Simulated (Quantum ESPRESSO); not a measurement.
# Quick settings and what they miss: SnHgF₆ (P1, 8 atoms in the cell)

Self-consistent single point.

```
SnHgF6
1.0
    2.61490     1.50972     5.09946
   -2.61490     1.50972     5.09946
    0.00000    -3.01943     5.09946
Sn Hg F
1 1 6
Cartesian
 -0.11724  -0.00728  -0.03137
  0.03828  -0.13634   7.70229
 -0.85312  -1.66108   6.19387
  0.86233   1.65832   9.02921
  1.83743   0.05297   6.25619
 -1.91923  -0.03349   9.01760
 -0.92167   1.66884   6.28646
  1.07323  -1.54193   9.09010
```

Method: PBEsol, GBRV 1.5 ultrasoft (PBESOL) pseudopotentials (plane waves; Quantum ESPRESSO).

Base settings: ecutwfc = 40 Ry; ecutrho = 200 Ry; occupations = fixed; potentials = {Sn: sn_pbesol_v1.4.uspp.F.UPF, Hg: hg_pbesol_v1.uspp.F.UPF, F: f_pbesol_v1.4.uspp.F.UPF}; K_POINTS = automatic 4 4 4 0 0 0; nbnd = 42; conv_thr = 1e-10 Ry.

Tight run (finer mesh or higher cutoff; not a proven limit): ecutwfc: 40 Ry → 56 Ry; ecutrho: 200 Ry → 280 Ry; conv_thr: 1e-10 Ry → 7.3e-11 Ry; K_POINTS: automatic 4 4 4 0 0 0 → automatic 6 6 6 0 0 0. It gave top of the valence band (on the code's own zero) 2.08 eV; gap on the k-point mesh 2.24 eV; pressure 1.33 GPa; largest force (vector length) 7.071 eV/Å.

Quick runs, as changes from the base:
- A: the base itself
- B: ecutwfc: 40 Ry → 28 Ry; ecutrho: 200 Ry → 140 Ry; occupations: fixed → smearing; nbnd: 42 → default; K_POINTS: automatic 4 4 4 0 0 0 → automatic 4 4 4 1 1 1; smearing: default → mp; degauss: default → 0.019992 Ry
- C: ecutwfc: 40 Ry → 20 Ry; ecutrho: 200 Ry → 100 Ry; conv_thr: 1e-10 Ry → 7.3e-06 Ry; K_POINTS: automatic 4 4 4 0 0 0 → automatic 2 2 2 1 1 1
- D: occupations: fixed → smearing; nbnd: 42 → default; smearing: default → cold; degauss: default → 0.019992 Ry
- E: ecutwfc: 40 Ry → 20 Ry; ecutrho: 200 Ry → 100 Ry; occupations: fixed → smearing; nbnd: 42 → default; smearing: default → fd; degauss: default → 0.036749 Ry

Energies are extrapolated to zero smearing width, which holds to low order in the width alone (under cold and Methfessel-Paxton smearing the free energy itself is taken).

Dashes: pressure of C, not trusted under this conv_thr with d or f elements; time of C, under 30 s; gap of E, no gap found.

Gaps are read on each run's own mesh, which may miss the band edges.

The count of work is k-points × plane waves × bands × iterations; it is no time. Core times come from one kind of shared machine and are given to one figure; runs under 30 s give none.

The starting cell comes from a database of computed structures (which also holds hypothetical and non-ambient phases and stackings), without a prior relaxation at this level. Its atoms were displaced at random from the sites of space group no. 148. Spin-orbit coupling is off. In the base run, forces exceed 1 eV/Å.

| run | energy less tight (meV/atom) | pressure less tight (GPa) | largest miss in a force vector (eV/Å) | gap on the mesh less tight (eV) | count of work / tight | core time / tight (rough) |
|---|---|---|---|---|---|---|
| A | 20.5 | -0.14 | 0.004 | 0.000 | 0.19 | 0.2 |
| B | 423.1 | -24.60 | 0.061 | 0.183 | 0.099 | 0.1 |
| C | 3694.9 | – | 0.547 | 0.617 | 0.0043 | – |
| D | 20.5 | -0.15 | 0.004 | 0.000 | 0.19 | 0.2 |
| E | 3662.5 | -128.90 | 0.539 | – | 0.067 | 0.05 |

Among the runs at the tight run's level, the energy misses run from 20.5 to 3694.9 meV/atom.

Left out of this page: 1 run of the series outside the window shown, repeating another row's setting, or not comparable.
